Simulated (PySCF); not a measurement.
Gas-phase reaction: C2H5F + CF3 ⇌ 2 F2 + C3H5 (allyl)

Energies from PySCF, thermal terms from the rigid-rotor harmonic-oscillator model, ideal gas at 1 bar. † marks an energy on the PBE0/def2-TZVP geometry and frequencies; other levels use their own. MP2 and CCSD(T) freeze the core. Open shells (unrestricted): CF3 (multiplicity 2), C3H5 (allyl) (multiplicity 2); the rest are closed-shell singlets. MP2 isn't extrapolated to the basis-set limit. CCSD(T) isn't extrapolated to the basis-set limit. Warning, spin contamination: C3H5 (allyl) (CCSD(T)/def2-SVP†, HF/def2-TZVP†, MP2/def2-TZVPP†).

```
level               ΔH°(298 K), kJ
------------------  --------------
BLYP/def2-TZVP†                  ?
CCSD(T)/def2-SVP†                ?
HF/def2-TZVP†                    ?
MP2/def2-TZVPP†                985
PBE/def2-SVP                   910
PBE0/def2-QZVP†                938
r2SCAN/def2-TZVP†                ?
ωB97M-V/def2-TZVP†             925
```

Some entries are withheld; supply them.


- BLYP/def2-TZVP†, ΔH°(298 K), kJ: 844
- CCSD(T)/def2-SVP†, ΔH°(298 K), kJ: 921
- HF/def2-TZVP†, ΔH°(298 K), kJ: 1008
- r2SCAN/def2-TZVP†, ΔH°(298 K), kJ: 920
